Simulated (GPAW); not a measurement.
# Molecules between Al chains: the backbone

Which features of a molecule set its conductance between two Al chains?

Set-up. GPAW 26.7.0 in a basis of numerical atomic orbitals with PAW setups; lead and junction are solved self-consistently in repeated cells 9 Å or more across, their Hamiltonian and overlap matrices go into Green's functions with semi-infinite leads (ASE), and T is the Landauer transmission at zero bias, at the junction cell's Fermi level, for one spin or as the mean of both where a run is spin-polarised. Basis dzp, PBE. The structures were built from estimated bond lengths and not relaxed.

What came out:

| molecule | junction | T | conductance (G₀) | at (K) | thermopower (μV/K) |
| --- | --- | --- | --- | --- | --- |
| hexatriene-1,6-dithiol | flat | 0.196 | 0.194 | 200 | −2.6 |
| furan-2,5-dithiol | flat | 0.16 | 0.153 | 500 | −0.4 |
| azulenedithiol | flat | 0.124 | 0.123 | 77 | −2.5 |
| cyanobenzenedithiol | not flat | 0.108 | 0.105 | 500 | −24.2 |
| pyrimidine-2,5-dithiol | not flat | 0.0959 | 0.0945 | 300 | −8.6 |
| benzene-1,3-dithiol | not flat | 0.094 | 0.0916 | 77 | 5.0 |
| naphthalene-1,5-dithiol | not flat | 0.0893 | 0.0889 | 300 | −15.3 |
| naphthalene-2,6-dithiol | not flat | 0.0758 | 0.0756 | 77 | −4.5 |
| bithiophene-5,5'-dithiol | flat | 0.0509 | 0.0501 | 300 | 0.9 |
| stilbene-4,4'-dithiol | not flat | 0.00949 | 0.00942 | 200 | −11.9 |
| naphthalene-2,7-dithiol | not flat | 0.00115 | 0.00127 | 77 | - |
| tolane-4,4'-dithiol | not flat | 1.6e−04 | 1.6e−04 | 300 | −14.3 |

**Reading.** T at the Fermi level spans 0.196 (hexatriene-1,6-dithiol) to 1.6e−04 (tolane-4,4'-dithiol). For the 2,6 and 2,7 places on naphthalene T is 0.0758 and 0.00115: the second pattern couples the anchors through paths that interfere destructively in the π system. Of the 9 junctions with a thermopower over 2 μV/K, 1 have a positive one (T falls with energy at the Fermi level, as on the tail of a filled level) and 8 a negative one (T rises, as on the tail of an empty level).

Caveats: Semilocal functionals put molecular levels too near the Fermi level, which raises T wherever those levels couple to the lead. An evenly spaced straight chain is an idealisation of an electrode: free chains dimerise or zigzag, and their density of states has sharper edges than a bulk metal's. Once the lead is aligned to the junction's end layer, its own Fermi level lies within 0.01 eV of the zero used here in the dzp runs. In molecules of two rings the angle between them, which can shut the π path, isn't listed. The order also hangs on where resonances happen to fall and on how π levels meet the chain's few channels, so it isn't intrinsic to the molecules. No run was spin-polarised, so magnetic states weren't tested. A dash stands where a band edge or a sharp feature lies too near the Fermi level for the energy step. Junctions whose dzp lead is shut at the Fermi level or whose end layer misses the lead by over 0.25 eV were left out, as were kinked alkane chains and, where atoms were relaxed, moves over 2 Å. Flat: chains and heavy atoms share one plane.

Wall times in the study that this comes from, which may hold more runs than are used here (GPAW, transmission, PBE, LCAO, basis dzp, transverse mesh 1×1), on shared hosts:

| formula | atoms | k-mesh | hardware | runs | wall time |
| --- | --- | --- | --- | --- | --- |
| Al6H3C3S | 26 | 1×1×2 | 1 thread of AMD EPYC 7R43 (Zen 3) | 1 | 4.3 min |
| Al12H2C4S2O | 21 | 1×1×2 | 1 thread of Intel Xeon Platinum 8488C (Sapphire Rapids) | 1 | 2.8 min |
| Al6H3C5S | 30 | 1×1×2 | 1 thread of Intel Xeon Platinum 8488C (Sapphire Rapids) | 1 | 2.8 min |
| Al12H3C7S2N | 25 | 1×1×2 | 1 thread of Arm Neoverse V1 | 1 | 2.9 min |
| Al6HC2SN | 22 | 1×1×2 | 1 thread of Arm Neoverse V2 | 1 | 2.1 min |
| Al6H2C3S | 24 | 1×1×3 | 1 thread of Intel Xeon Platinum 8559C (Emerald Rapids) | 1 | 1.8 min |
| Al6H3C5S | 30 | 1×1×2 | 1 thread of Intel Xeon Platinum 8581C at 2.30GHz (Emerald Rapids) | 2 | 81 s to 2.9 min each |
| Al3HC2S | 28 | 1×1×2 | 1 thread of Arm Neoverse V1 | 1 | 2.1 min |
| Al6H5C7S | 38 | 1×1×2 | 1 thread of Arm Neoverse V2 | 1 | 2.3 min |
| Al6H3C5S | 30 | 1×1×2 | 2 threads of Arm Neoverse V2 | 1 | 83 s |
| Al6H4C7S | 36 | 1×1×2 | 1 thread of Intel Xeon Platinum 8259CL at 2.50GHz (Skylake/Cascade Lake) | 1 | 4.6 min |
